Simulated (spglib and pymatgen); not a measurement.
LiCoP$_{2}$O$_{7}$: monoclinic, a = 6.5188 Å, b = 8.1981 Å, c = 4.5269 Å, α = 90.00°, β = 103.51°, γ = 90.00°.

Compute d for (011) and (3 -2 0) and their interplanar angle.

d(011) = 3.878 Å, d(3 -2 0) = 1.878 Å, angle between normals 91.9°; both lie in the zone [2 3 -3].

Compute d for (0 1 -1) and (3 2 -1) and their interplanar angle.

d(0 1 -1) = 3.878 Å, d(3 2 -1) = 1.873 Å, angle between normals 65.9°; both lie in the zone [1 -3 -3].

Give the spacings of the planes (320) and (3 3 -1) and the angle between them.

d(320) = 1.878 Å, d(3 3 -1) = 1.668 Å, angle between normals 25.5°; both lie in the zone [-2 3 3].

Structure: Materials Project mp-27043, relaxed with DFT. Worked out with spglib and pymatgen to 0.01 Å.
